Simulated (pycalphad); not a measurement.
Phase fractions of W-9.95Al (at.%)

Computed with pycalphad from the COST 507 light-alloy database (1999), at 1 atm. No gas phase is included, though pure Al would boil below 3050 K. The database dates from 1999; later assessments differ in places, in temperatures and in the compounds included. Amounts are mole fractions of atoms. Diffusion is slow at the low end, where real alloys seldom reach equilibrium.

| T (K) | BCC_A2 | LIQUID | AL4W |
|---|---|---|---|
| 3050 | 0.894 | 0.106 | - |
| 2950 | 0.904 | 0.096 | - |
| 2850 | 0.912 | 0.088 | - |
| 2750 | 0.920 | 0.080 | - |
| 2650 | 0.927 | 0.073 | - |
| 2550 | 0.934 | 0.066 | - |
| 2450 | 0.941 | 0.059 | - |
| 2350 | 0.949 | 0.051 | - |
| 2250 | 0.958 | 0.042 | - |
| 2150 | 0.968 | 0.032 | - |
| 2050 | 0.979 | 0.021 | - |
| 1950 | 0.994 | 0.006 | - |
| 1200 | 1.000 | - | - |
| 1100 | 0.986 | - | 0.014 |
| 1000 | 0.970 | - | 0.030 |
| 900 | 0.955 | - | 0.045 |
| 800 | 0.940 | - | 0.060 |
| 700 | 0.927 | - | 0.073 |
| 600 | 0.914 | - | 0.086 |
| 500 | 0.902 | - | 0.098 |

Database names, with the compositions (at.%) that they take in these runs: AL4W: Al 80 W 20. BCC_A2 is bcc.
